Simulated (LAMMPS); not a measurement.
Size series of Al (fcc), shape icosahedron, heated in steps.

Level of theory: classical MD, pair style adp, file AlCu.adp; code LAMMPS.

| atoms | energy above bulk (eV/atom) |
|---|---|
| 55 | 0.536 |
| 309 | 0.302 |
| 561 | 0.248 |
| 923 | 0.211 |

### Question
Fit a straight line, y = a + b x^(-1/3), to these rows (x is the first column, y the second) and predict the run at x = 147.

### Answer
Least squares gives a = 0.0020660 and b = 2.030. At x = 147 the fit predicts 0.387 eV/atom. The run itself gave 0.386 eV/atom, so the fit is 0.19 % high.

Caution (1 of the 5 runs): the potential energy dips on heating as the particle rearranges, so no melting point is read from it.
